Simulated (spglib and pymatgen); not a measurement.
Sm3Dy: one structure

```yaml
crystal:
  lattice:
    - [5.14131, 0.00000, 0.00000]
    - [0.00000, 5.14131, 0.00000]
    - [0.00000, 0.00000, 5.14131]
  atoms:
    - { symbol: Sm, position: [0.00000, 0.50000, 0.50000] }
    - { symbol: Sm, position: [0.50000, 0.00000, 0.50000] }
    - { symbol: Sm, position: [0.50000, 0.50000, 0.00000] }
    - { symbol: Dy, position: [0.00000, 0.00000, 0.00000] }
```

Q: Give it as an XYZ file.

A: 
```xyz
4
Lattice="5.1413 0.0000 0.0000 0.0000 5.1413 0.0000 0.0000 0.0000 5.1413" Properties=species:S:1:pos:R:3 pbc="T T T"
Sm     0.0000     2.5707     2.5707
Sm     2.5707     0.0000     2.5707
Sm     2.5707     2.5707     0.0000
Dy     0.0000     0.0000     0.0000
```

Structure: Materials Project mp-972502, relaxed with DFT. Worked out with spglib and pymatgen to 0.01 Å.
